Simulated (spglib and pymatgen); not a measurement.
```cif
data_F14Ni2Rb6
_chemical_formula_sum 'Rb6 Ni2 F14'
_space_group_name_H-M_alt 'P4/mbm'
_space_group_IT_number 127
_space_group_name_Hall '-P 4 2ab'
_cell_length_a 7.90925
_cell_length_b 7.90925
_cell_length_c 5.83236
_cell_angle_alpha 90.000
_cell_angle_beta 90.000
_cell_angle_gamma 90.000
loop_
_atom_site_label
_atom_site_type_symbol
_atom_site_symmetry_multiplicity
_atom_site_Wyckoff_symbol
_atom_site_fract_x
_atom_site_fract_y
_atom_site_fract_z
_atom_site_occupancy
Rb1 Rb 4 h 0.31048 0.18952 0.50000 1
Rb2 Rb 2 a 0.00000 0.00000 0.00000 1
Ni1 Ni 2 d 0.00000 0.50000 0.00000 1
F1 F 8 k 0.11169 0.38831 0.21814 1
F2 F 2 b 0.50000 0.50000 0.50000 1
F3 F 4 g 0.34060 0.15940 0.00000 1
```

Problem. How many optical modes are there at Γ, of which symmetry, and which show in IR and Raman spectra?

Solution. Point group 4/mmm, 22 atoms in the primitive cell, 66 modes. Γ = 4A1g + 3A2g + 3B1g + 4B2g + 5Eg + 3A1u + 7A2u + 5B1u + B2u + 13Eu. Acoustic: A2u + Eu. IR active: 6A2u + 12Eu. Raman active: 4A1g + 3B1g + 4B2g + 5Eg. Silent: 3A2g + 3A1u + 5B1u + B2u. (Labels as in phonopy's character tables, standard setting.)

Coordinates from mp-17362 of the Materials Project (computed, not measured). Analysis: spglib and pymatgen, 0.01 Å.
